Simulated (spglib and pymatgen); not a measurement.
Space group C2/c (No. 15); a = 7.7673 Å, b = 11.5501 Å, c = 11.5154 Å, α = 90.00°, β = 109.42°, γ = 90.00°

| atom | site | symmetry | x | y | z |
|---|---|---|---|---|---|
| Pm | 8f | 1 | 0.1651 | 0.3764 | 0.0941 |
| W | 8f | 1 | 0.1442 | 0.1062 | 0.5492 |
| W | 4e | 2 | 0.0000 | 0.6327 | 0.2500 |
| O | 8f | 1 | 0.3727 | 0.2096 | 0.1098 |
| O | 8f | 1 | 0.3350 | 0.0433 | 0.2803 |
| O | 8f | 1 | 0.3621 | 0.0490 | 0.5405 |
| O | 8f | 1 | 0.4388 | 0.4628 | 0.0754 |
| O | 8f | 1 | 0.2801 | 0.3220 | 0.3042 |
| O | 8f | 1 | 0.0534 | 0.2157 | 0.4399 |

Problem. Treat the ions as point charges Pm +3, W +6, O -2: what are the Madelung potentials and the lattice sum per formula unit?

Solution. Ewald energy -940.03 eV per Pm2(WO4)3 (-90699 kJ/mol). Potentials: Pm (8f) -31.89 V, W (8f) -59.10 V, W (4e) -59.13 V, O (8f at 0.373, 0.210, 0.110) 26.18 V, O (8f at 0.335, 0.043, 0.280) 25.67 V, O (8f at 0.362, 0.049, 0.540) 25.45 V, O (8f at 0.439, 0.463, 0.075) 28.85 V, O (8f at 0.280, 0.322, 0.304) 25.02 V, O (8f at 0.053, 0.216, 0.440) 25.02 V (zero of potential: the cell average). This is the point-charge term alone, without repulsion, polarisation or covalency.

Structure: Materials Project mp-1209910, relaxed with DFT. Analysis: spglib and pymatgen, 0.01 Å.
